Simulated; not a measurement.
Unnamed-code run on TiOF2 (P4_2/mmc, 8 atoms in the cell): self-consistent single point.

Method: PBE0, default PAW files made with PBE (plane waves; the unnamed code).

```xyz
8
Lattice="3.7461 0.0000 0.0000 0.0000 3.7461 0.0000 0.0000 0.0000 7.7720" Properties=species:S:1:pos:R:3 pbc="T T T"
Ti     0.0000     0.0000     0.0000
Ti     0.0000     0.0000     3.8860
O      1.8731     0.0000     0.0000
O      0.0000     1.8731     3.8860
F      1.8731     0.0000     3.8860
F      0.0000     1.8731     0.0000
F      0.0000     0.0000     1.9430
F      0.0000     0.0000     5.8290
```

Reference input (self-consistent single point, DFT, PBE0, plane waves, default PAW files made with PBE): basis.ecutwfc = 420 eV; kpoints.mp_grid.grid = 4 4 2; hamiltonian.xc = pbe0; hamiltonian.pseudopotentials = {kind: paw} (the program's default PAW files); scf.occupations.method = fixed. This run's input differs from it in these lines:

Input for the unnamed code:
```diff
@@ -18,3 +18,3 @@
 kpoints:
-  mp_grid: { grid: [4, 4, 2] }
+  mp_grid: { grid: [6, 6, 3] }
 hamiltonian:
```

The program printed (abridged):

```
   [... inner SCF lines left out ...]
SCF 1 stopped early in 4 iterations: F = -9376.874576 eV  dr2 = 2.75e-4
Functional: x = 0.75 pbe(κ = 0.804, μ = 0.2195149727645171) + 0.25 exact, c = pbe(β = 0.06672455060314922)
Exchange kernel: α = 0.2500, full range, Wigner–Seitz truncation, v(0) = 17740.1191 eV·Å³, q-mesh 6×6×3, nearest image of the exchange supercell L = 22.48 Å, …
SCF 2 stopped early in 7 iterations: F = -9376.049922 eV  dr2 = 2.20e-5
hybrid outer 1: dexx = +7.152e-2 eV, tail = 1.91e-4 eV
   [... lines left out ...]
hybrid outer 2: dexx = +5.247e-6 eV, tail = 1.05e-7 eV, Δε = 3.95e-3 eV (about 1.01e-4 eV left of the loop's levels)
Exchange kernel: α = 0.2500, full range, Wigner–Seitz truncation, v(0) = 17740.1191 eV·Å³, q-mesh 6×6×3, nearest image of the exchange supercell L = 22.48 Å, …
SCF 4 converged in 2 iterations: F = -9376.049253 eV  dr2 = 1.41e-9
hybrid outer 3: dexx = +7.282e-9 eV, tail = 3.25e-9 eV, Δε = 1.73e-4 eV (about 3.57e-5 eV left of the loop's levels), ΔF = 2.92e-29 eV/Å (tail 1.05e-29)
solve of the band table under the exchange operator …
the search or the solves at the SCF's close seem to have found levels that the self-consistency loop had missed (the run counts 1) …
hybrid SCF converged: 3 outer / 16 inner (+4 warm-up), last move |dexx| = 7.28e-9 eV, tail = 3.25e-9 eV
   [... lines left out ...]
Free energy (F): -9376.049253 eV
Fermi energy:    1.963570 eV
   [... lines left out ...]
  atom   1  Ti     0.00000000     0.00000000     0.00000000
   [... zero for the other atoms too ...]
--- Stress (GPa, compression-positive) ---
        0.453449       0.000000       0.000000
        0.000000       0.453449       0.000000
        0.000000       0.000000       1.171875
  P = ⅓ Tr σ = 0.6929 GPa (6.929 kbar)
  The stress holds the Pulay correction. Without it, at fixed plane waves, as pw.x and ABINIT print it: P = 0.3232 GPa
```

The run converged, with 20 iterations in all over 4 SCF loops. Against the reference run the free energy drops by 3.1 meV/atom, the pressure moves little (0.72 to 0.69 GPa) and the gap on the mesh goes from 4.263 to 4.274 eV.

The starting cell comes from a database of computed structures (which also holds hypothetical and non-ambient phases and stackings), without a prior relaxation at this level. Its lattice was rescaled by a random factor within 2.5 % of one. The unnamed code's pressure includes its estimate of the finite-basis (Pulay) stress.

Cost on one core of a shared machine: roughly 2 min.
